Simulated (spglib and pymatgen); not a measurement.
```yaml
crystal:
  lattice:
    - [5.27087, 0.00000, 0.00000]
    - [-2.63543, 4.56471, 0.00000]
    - [0.00000, 0.00000, 7.93097]
  atoms:
    - { symbol: Tm, position: [0.50000, 0.50000, 0.83333] }
    - { symbol: Tm, position: [0.00000, 0.50000, 0.16667] }
    - { symbol: Tm, position: [0.50000, 0.00000, 0.50000] }
    - { symbol: B, position: [0.50000, 0.50000, 0.33333] }
    - { symbol: B, position: [0.00000, 0.50000, 0.66667] }
    - { symbol: B, position: [0.50000, 0.00000, 0.00000] }
    - { symbol: Pt, position: [0.15209, 0.84791, 0.83333] }
    - { symbol: Pt, position: [0.30418, 0.15209, 0.16667] }
    - { symbol: Pt, position: [0.15209, 0.30418, 0.50000] }
    - { symbol: Pt, position: [0.84791, 0.15209, 0.83333] }
    - { symbol: Pt, position: [0.69582, 0.84791, 0.16667] }
    - { symbol: Pt, position: [0.84791, 0.69582, 0.50000] }
```

Question: Give it as an XYZ file.

Answer: 
```xyz
12
Lattice="5.2709 0.0000 0.0000 -2.6354 4.5647 0.0000 0.0000 0.0000 7.9310" Properties=species:S:1:pos:R:3 pbc="T T T"
Tm     1.3177     2.2824     6.6091
Tm    -1.3177     2.2824     1.3218
Tm     2.6354     0.0000     3.9655
B      1.3177     2.2824     2.6437
B     -1.3177     2.2824     5.2873
B      2.6354     0.0000     0.0000
Pt    -1.4330     3.8705     6.6091
Pt     1.2025     0.6942     1.3218
Pt     0.0000     1.3885     3.9655
Pt     4.0684     0.6942     6.6091
Pt     1.4330     3.8705     1.3218
Pt     2.6354     3.1762     3.9655
```

Structure: Materials Project mp-1103146, relaxed with DFT. By spglib and pymatgen, symprec 0.01 Å.
